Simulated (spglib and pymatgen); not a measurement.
```
CELL_PARAMETERS angstrom
      4.10245     0.00000     0.00000
      0.00000     4.10245     0.00000
      0.00000     0.00000     4.10245
ATOMIC_POSITIONS crystal
  Lu 0.50000 0.50000 0.50000
  Ru 0.50000 0.00000 0.00000
  Ru 0.00000 0.50000 0.00000
  Ru 0.00000 0.00000 0.50000
  C  0.00000 0.00000 0.00000
```

Give it as an XYZ file.


```xyz
5
Lattice="4.1025 0.0000 0.0000 0.0000 4.1025 0.0000 0.0000 0.0000 4.1025" Properties=species:S:1:pos:R:3 pbc="T T T"
Lu     2.0512     2.0512     2.0512
Ru     2.0512     0.0000     0.0000
Ru     0.0000     2.0512     0.0000
Ru     0.0000     0.0000     2.0512
C      0.0000     0.0000     0.0000
```

Coordinates from mp-1207093 of the Materials Project (computed, not measured). By spglib and pymatgen, symprec 0.01 Å.
